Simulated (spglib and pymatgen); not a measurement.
# CaLaTaFeO$_{6}$: a form to analyse

Consider the following.

```
CaLaTaFeO6
1.0
    5.62090     0.00000     0.00000
    0.00000     5.82603     0.00000
   -5.50628     0.00000     7.89092
Ca La Ta Fe O
2 2 2 2 12
Direct
  0.76745   0.19340   0.25205
  0.76745   0.80660   0.75205
  0.23350   0.69580   0.24775
  0.23350   0.30420   0.74775
  0.49905   0.24580   0.49860
  0.49905   0.75420   0.99860
  0.00045   0.24960   0.00025
  0.00045   0.75040   0.50025
  0.35810   0.72030   0.75550
  0.35810   0.27970   0.25550
  0.16210   0.56470   0.95080
  0.16210   0.43530   0.45080
  0.73710   0.53390   0.55330
  0.73710   0.46610   0.05330
  0.64670   0.21530   0.74465
  0.64670   0.78470   0.24465
  0.83630   0.05770   0.54950
  0.83630   0.94230   0.04950
  0.25910   0.03680   0.94745
  0.25910   0.96320   0.44745
```

Q: What is the symmetry of this crystal? Give space group, standard cell and sites.

A: Monoclinic, point group m, Pearson symbol mP20; the primitive cell holds 20 atoms. Sites, in one of the equivalent choices of origin:

Space group Pc (No. 7); a = 5.621 Å, b = 5.826 Å, c = 9.622 Å, α = γ = 90.00°, β = 124.91°

| atom | site | symmetry | x | y | z |
|---|---|---|---|---|---|
| Ca | 2a | 1 | 0.7675 | 0.1934 | 0.2520 |
| La | 2a | 1 | 0.2335 | 0.6958 | 0.2478 |
| Ta | 2a | 1 | 0.4991 | 0.2458 | 0.4986 |
| Fe | 2a | 1 | 0.0004 | 0.2496 | 0.0002 |
| O | 2a | 1 | 0.3581 | 0.2797 | 0.2555 |
| O | 2a | 1 | 0.1621 | 0.4353 | 0.4508 |
| O | 2a | 1 | 0.7371 | 0.4661 | 0.0533 |
| O | 2a | 1 | 0.6467 | 0.2153 | 0.7447 |
| O | 2a | 1 | 0.8363 | 0.0577 | 0.5495 |
| O | 2a | 1 | 0.2591 | 0.0368 | 0.9475 |

Structure: Materials Project mp-1043970, relaxed with DFT. Worked out with spglib and pymatgen to 0.01 Å.
